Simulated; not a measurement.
# A short convergence ladder for K (Im-3m, 1 atom in the cell)

```
CELL_PARAMETERS angstrom
     -2.65320     2.65320     2.65320
      2.65320    -2.65320     2.65320
      2.65320     2.65320    -2.65320
ATOMIC_POSITIONS crystal
  K  0.00000 0.00000 0.00000
```

Base method: PBE (plane waves, PAW).

Base settings: basis.ecutwfc = 420 eV; kpoints.mp_grid.grid = 9 9 9; hamiltonian.xc = pbe; hamiltonian.pseudopotentials = {kind: paw} (the program's default PAW files); scf.occupations.method = fermi_dirac; scf.occupations.width = 0.1 eV.

The count of work is k-points × plane waves × bands × iterations; it is no time. 

**The size of a vacancy's supercell**

On K (Im-3m, 2 atoms in the cell), and larger cells.

Steps: 2 x 1 x 1 supercell, one K atom taken out, nothing relaxed; 2 x 2 x 2 supercell, one K atom taken out, nothing relaxed; and so on, with the mesh thinned in proportion.

Only quantities that move along the ladder and can be compared are tabulated.

| atoms | unrelaxed vacancy energy (eV) | count of work / last |
|---|---|---|
| 2 | 0.245 | 0.19 |
| 8 | 0.359 | 0.22 |
| 12 | 0.362 | 1.2 |
| 18 | 0.358 | 1.8 |
| 27 | 0.360 | 1.0 |

Smallest size that holds the unrelaxed vacancy energy within 0.02 eV of the last step, with all finer ones: 8, at 0.22 of the last step's count of work; the step before is off by 0.11 eV.

On the base run: the starting cell has typed, rounded lattice constants, without a prior relaxation at this level. Its lattice was rescaled by up to half a per cent.

Left out of this page: 1 run of the series outside the window shown, repeating another row's setting, or not comparable; 1 run of the series stopped by limits of time or memory.

Keys are those of the program.
